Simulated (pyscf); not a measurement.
Thermochemistry of product channels of `[CH3][O][CH]=[O]` + `[H]` [doublet] on the doublet surface, in kcal/mol, from CCSD(T)/def2-TZVPP + ΔMP2(QZVPP) energies (ideal gas, 1 atm, RRHO with modes under 100 cm⁻¹ raised to 100, one conformer, R ln 2 for chiral ones without a mode under 150 cm⁻¹). Single points on ωB97X-D3(BJ)/def2-SVP structures (PySCF, gas phase). Correlated levels are frozen-core, on RHF or UHF. ΔMP2 is the change of the MP2 total energy from the triple- to the quadruple-zeta basis.

| products | ΔE | ΔH(298 K) | ΔG(600 K) | ΔG(1200 K) |
|---|---|---|---|---|
| `[CH4]` + `[O][CH]=[O]` [doublet] | -12.9 | -12.4 | -18.2 | (withheld) |
| `[CH4]` + `[O]=[C][OH]` [doublet] | (withheld) | -28.2 | -33.6 | -37.4 |

Problem. Some entries are withheld; supply them.

Solution. 
- `[CH4]` + `[O][CH]=[O]` [doublet], ΔG(1200 K): -22.5
- `[CH4]` + `[O]=[C][OH]` [doublet], ΔE: -30.5

These are energies of the channels, which say nothing of barriers. H₃C–O–CH=O lies 17.0 kcal/mol over its isomer H₃C–C(=O)–OH (electronic energy, ωB97M-D3(BJ)). The CCSD(T) − MP2 part came from the unnamed code, without density fitting, on the same reference.
